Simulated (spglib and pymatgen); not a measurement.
## Gd₂Sc₃Si₄: one structure

Consider the following.

```
Gd2Sc3Si4
1.0
    6.94474     0.00000     0.00000
    0.00000    13.81985     0.00000
    0.00000     0.00000     7.27163
Gd Sc Si
8 12 16
Direct
  0.00959   0.90326   0.17375
  0.99041   0.09674   0.82625
  0.49041   0.09674   0.67375
  0.50959   0.90326   0.32625
  0.50959   0.59674   0.32625
  0.49041   0.40326   0.67375
  0.99041   0.40326   0.82625
  0.00959   0.59674   0.17375
  0.16162   0.25000   0.50497
  0.83838   0.75000   0.49503
  0.33838   0.75000   0.00497
  0.66162   0.25000   0.99503
  0.32774   0.37629   0.17533
  0.67226   0.62371   0.82467
  0.17226   0.62371   0.67533
  0.82774   0.37629   0.32467
  0.82774   0.12371   0.32467
  0.17226   0.87629   0.67533
  0.67226   0.87629   0.82467
  0.32774   0.12371   0.17533
  0.03347   0.25000   0.12013
  0.96653   0.75000   0.87987
  0.46653   0.75000   0.62013
  0.53347   0.25000   0.37987
  0.28557   0.25000   0.87760
  0.71443   0.75000   0.12240
  0.21443   0.75000   0.37760
  0.78557   0.25000   0.62240
  0.15475   0.46128   0.46385
  0.84525   0.53872   0.53615
  0.34525   0.53872   0.96385
  0.65475   0.46128   0.03615
  0.65475   0.03872   0.03615
  0.34525   0.96128   0.96385
  0.84525   0.96128   0.53615
  0.15475   0.03872   0.46385
```

Task: Determine the space group and list the independent atoms.

Result: Orthorhombic, point group mmm, Pearson symbol oP36; the primitive cell holds 36 atoms. Sites, in one of the equivalent choices of origin:

Space group Pnma (No. 62); a = 6.9447 Å, b = 13.8199 Å, c = 7.2716 Å, α = β = γ = 90.00°

```json
[
 {"atom": "Gd", "site": "8d", "symmetry": "1", "x": "0.0096", "y": "0.5967", "z": "0.1737"},
 {"atom": "Sc", "site": "4c", "symmetry": ".m.", "x": "0.1616", "y": "0.2500", "z": "0.5050"},
 {"atom": "Sc", "site": "8d", "symmetry": "1", "x": "0.3277", "y": "0.1237", "z": "0.1753"},
 {"atom": "Si", "site": "4c", "symmetry": ".m.", "x": "0.0335", "y": "0.2500", "z": "0.1201"},
 {"atom": "Si", "site": "4c", "symmetry": ".m.", "x": "0.2144", "y": "0.7500", "z": "0.3776"},
 {"atom": "Si", "site": "8d", "symmetry": "1", "x": "0.1547", "y": "0.0387", "z": "0.4638"}
]
```

Structure: Materials Project mp-1213579, relaxed with DFT. By spglib and pymatgen, symprec 0.01 Å.
